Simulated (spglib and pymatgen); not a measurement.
# LaTl(PSe₃)₂: one structure

The cell below is in an arbitrary setting: basis, origin, orientation and order of atoms are not standard.

```yaml
crystal:
  lattice:
    - [10.16444, -2.03028, 6.96896]
    - [15.74961, -11.98022, 3.20162]
    - [9.87673, -5.64578, -8.77276]
  atoms:
    - { symbol: La, position: [0.47916, 0.03494, 0.63899] }
    - { symbol: La, position: [0.27076, 0.24334, 0.93059] }
    - { symbol: La, position: [0.36636, 0.84534, 0.13899] }
    - { symbol: La, position: [0.15796, 0.05374, 0.43059] }
    - { symbol: P, position: [0.96266, 0.69314, 0.65229] }
    - { symbol: P, position: [0.90946, 0.16054, 0.15229] }
    - { symbol: P, position: [0.64746, 0.89494, 0.43669] }
    - { symbol: P, position: [0.67446, 0.39554, 0.41729] }
    - { symbol: P, position: [0.72766, 0.92814, 0.91729] }
    - { symbol: P, position: [0.79346, 0.38994, 0.93669] }
    - { symbol: P, position: [0.84366, 0.69874, 0.13289] }
    - { symbol: P, position: [0.98966, 0.19374, 0.63289] }
    - { symbol: Se, position: [0.89646, 0.84074, 0.82249] }
    - { symbol: Se, position: [0.93506, 0.59884, 0.84619] }
    - { symbol: Se, position: [0.92256, 0.38594, 0.51099] }
    - { symbol: Se, position: [0.71456, 0.70274, 0.55859] }
    - { symbol: Se, position: [0.81636, 0.15434, 0.05369] }
    - { symbol: Se, position: [0.31606, 0.67254, 0.32249] }
    - { symbol: Se, position: [0.66696, 0.75034, 0.01099] }
    - { symbol: Se, position: [0.97016, 0.33834, 0.05859] }
    - { symbol: Se, position: [0.77856, 0.19214, 0.51589] }
    - { symbol: Se, position: [0.74066, 0.24794, 0.24709] }
    - { symbol: Se, position: [0.28316, 0.17084, 0.34259] }
    - { symbol: Se, position: [0.32486, 0.86704, 0.34619] }
    - { symbol: Se, position: [0.32106, 0.41614, 0.74709] }
    - { symbol: Se, position: [0.70206, 0.48984, 0.22339] }
    - { symbol: Se, position: [0.66756, 0.78644, 0.22699] }
    - { symbol: Se, position: [0.82076, 0.93434, 0.01589] }
    - { symbol: Se, position: [0.96956, 0.30224, 0.84259] }
    - { symbol: Se, position: [0.95456, 0.11674, 0.82469] }
    - { symbol: Se, position: [0.85856, 0.89654, 0.55369] }
    - { symbol: Se, position: [0.35396, 0.91784, 0.72699] }
    - { symbol: Se, position: [0.26236, 0.39214, 0.32469] }
    - { symbol: Se, position: [0.68256, 0.97194, 0.24489] }
    - { symbol: Se, position: [0.31226, 0.22164, 0.72339] }
    - { symbol: Se, position: [0.37476, 0.69654, 0.74489] }
    - { symbol: Tl, position: [0.22366, 0.50984, 0.44469] }
    - { symbol: Tl, position: [0.23326, 0.75904, 0.94469] }
    - { symbol: Tl, position: [0.40386, 0.32964, 0.12489] }
    - { symbol: Tl, position: [0.41346, 0.57884, 0.62489] }
```

Task: Find the space group, the conventional cell and the occupied Wyckoff positions.

Result: Monoclinic, point group 2/m, Pearson symbol mP40; the primitive cell holds 40 atoms. Sites, in one of the equivalent choices of origin:

Space group P2₁/c (No. 14); a = 12.490 Å, b = 7.874 Å, c = 12.016 Å, α = γ = 90.00°, β = 109.75°

| atom | site | symmetry | x | y | z |
|---|---|---|---|---|---|
| La | 4e | 1 | 0.3488 | 0.6042 | 0.0948 |
| Tl | 4e | 1 | 0.1294 | 0.4099 | 0.3754 |
| P | 4e | 1 | 0.3205 | 0.0981 | 0.2525 |
| P | 4e | 1 | 0.2071 | 0.8825 | 0.2663 |
| Se | 4e | 1 | 0.1257 | 0.7877 | 0.0841 |
| Se | 4e | 1 | 0.2084 | 0.2899 | 0.1377 |
| Se | 4e | 1 | 0.6710 | 0.1886 | 0.1341 |
| Se | 4e | 1 | 0.4089 | 0.1922 | 0.4343 |
| Se | 4e | 1 | 0.1078 | 0.9811 | 0.3711 |
| Se | 4e | 1 | 0.5544 | 0.4762 | 0.3178 |

Coordinates from mp-1195547 of the Materials Project (computed, not measured). (spglib and pymatgen; tolerance 0.01 Å.)
